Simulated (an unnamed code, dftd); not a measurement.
Reaction: C4H6 (SMILES C1=CCC1) → C4H5 (SMILES [C]1=CCC1, doublet) + H (doublet) (the C-H bond breaks)
Each species at its own B3LYP-D3(BJ)/def2-TZVP minimum (unnamed code).

Quantity: bond dissociation energy (electronic), in kcal/mol. Open shells are spin-unrestricted; no spin-orbit coupling. Correlated methods leave the cores frozen. No relativity. Where a partner has so few electrons that a lower coupled-cluster level is exact, that level stands in. The UHF reference of C4H5 ([C]1=CCC1, doublet) is spin-contaminated (<S^2> up to 0.19 over the pure value in the sets run).

```
level                        program  bond dissociation energy (kcal/mol)
--------------------  --------------  -----------------------------------
HF/cc-pVTZ                   unnamed                                 92.9
B3LYP-D4/def2-TZVPD  unnamed + dftd4                           (withheld)
CAM-B3LYP/def2-TZVPD         unnamed                           (withheld)
wB97X-V/def2-TZVPD           unnamed                                117.5
CCSDT(Q)/cc-pVDZ             unnamed                           (withheld)
```

**Question.** Complete the blanks.

**Answer.** 
- B3LYP-D4/def2-TZVPD, bond dissociation energy (kcal/mol): 116.6
- CAM-B3LYP/def2-TZVPD, bond dissociation energy (kcal/mol): 117.1
- CCSDT(Q)/cc-pVDZ, bond dissociation energy (kcal/mol): 113.2
